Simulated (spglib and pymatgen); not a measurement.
## PrMgPt in P-62m

Space group P-62m (No. 189); a = b = 7.585 Å, c = 4.142 Å, α = β = 90.00°, γ = 120.00°

```
atom  site  symmetry       x       y       z
----  ----  --------  ------  ------  ------
Pr      3f       m2m  0.0000  0.5864  0.0000
Mg      3g       m2m  0.7627  0.7627  0.5000
Pt      1a      -62m  0.0000  0.0000  0.0000
Pt      2d      -6..  0.3333  0.6667  0.5000
```

Describe the stacking of atomic layers parallel to (100) and the surface mesh of an ideal cut.

Surface mesh 4.142 Å × 7.585 Å, angle 90.0°, area 31.42 Å². The stacking repeats (up to a lateral shift) every 6.569 Å. Layers (atoms within 0.1 Å grouped), per mesh:

```json
[
 {"layer": "1", "height (Å)": "0.00", "atoms": "Mg", "gap to next (Å)": "0.63"},
 {"layer": "2", "height (Å)": "0.63", "atoms": "Pt", "gap to next (Å)": "0.53"},
 {"layer": "3", "height (Å)": "1.16", "atoms": "Pr", "gap to next (Å)": "1.13"},
 {"layer": "4", "height (Å)": "2.29", "atoms": "Pr", "gap to next (Å)": "0.53"},
 {"layer": "5", "height (Å)": "2.82", "atoms": "Pt", "gap to next (Å)": "0.63"},
 {"layer": "6", "height (Å)": "3.45", "atoms": "Mg", "gap to next (Å)": "1.56"},
 {"layer": "7", "height (Å)": "5.01", "atoms": "Pr Mg Pt", "gap to next (Å)": "1.56"}
]
```

The structure is the DFT-relaxed one (GGA, GGA+U or r2SCAN) of Materials Project entry mp-16644. Analysis: spglib and pymatgen, 0.01 Å.
